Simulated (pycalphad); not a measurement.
Phase fractions of Cu-8.232Cr (wt.%)

CALPHAD calculation (pycalphad, COST 507 light-alloy database (1999)), 1 atm. The data set is of 1999 and partly superseded. Phase fractions are per mole of atoms. Diffusion is slow at the low end, where real alloys seldom reach equilibrium.

| T (K) | liquid | bcc | fcc |
|---|---|---|---|
| 1700 | 1.000 | - | - |
| 1600 | 0.964 | 0.036 | - |
| 1500 | 0.938 | 0.062 | - |
| 1400 | 0.923 | 0.077 | - |
| 1300 | - | 0.093 | 0.907 |
| 1200 | - | 0.096 | 0.904 |
| 1100 | - | 0.098 | 0.902 |
| 1000 | - | 0.098 | 0.902 |
| 900 | - | 0.099 | 0.901 |
| 800 | - | 0.099 | 0.901 |
| 700 | - | 0.099 | 0.901 |
| 600 | - | 0.099 | 0.901 |
| 500 | - | 0.099 | 0.901 |
